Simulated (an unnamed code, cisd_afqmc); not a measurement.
System: AlH₂, charge 0, doublet. AlH2 (SMILES [AlH2], doublet).
B3LYP-D3(BJ)/def2-TZVP minimum from the unnamed code:
```
Al
H 1 1.5996
H 1 1.5996 2 117.93
```
Charge 0, spin multiplicity 2.

Total energies in cc-pV(D+d)Z, 5 correlated electrons, 5 frozen orbitals. Radicals and triplets start from unrestricted determinants; spin-orbit coupling is neglected. Correlated methods leave the cores frozen. No relativity. The Monte Carlo rows (phaseless AFQMC, CISD trial, step 0.005/hartree) carry one-sigma bars that omit the constraint's bias. Outlying blocks are dropped, and bars are widened where a walk drifts. Over all cases where full CI ran beside it in this data, AFQMC minus full CI had a median of +0.1 mEh and passed +0.4 mEh in a tenth of the cases. Full CI freezes restricted core orbitals and the other rows unrestricted ones, which leaves a small offset even where coupled cluster is exact. The spin of H2Al ([AlH2], doublet) was assumed, and the state is the lowest solution found for it.

```
method         program         energy (Eh)  error against FCI (mEh)
----------  ----------  ------------------  -----------------------
HF             unnamed          -243.02894                    76.77
MP2            unnamed          -243.08472                    20.99
CCSD           unnamed          -243.10415                     1.56
CCSD(T)        unnamed          -243.10524                     0.47
CCSDT(Q)       unnamed          -243.10572                    -0.01
CCSDTQ         unnamed          -243.10572                    -0.01
AFQMC/CISD  cisd_afqmc  -243.1055 ± 0.0001                0.2 ± 0.1
FCI            unnamed          -243.10571                     0.00
```

Rough core times of the unnamed code's runs on a shared machine: CCSD(T) under 20 s, CCSDT(Q) under 20 s, CCSDTQ 70 s, FCI under 20 s.
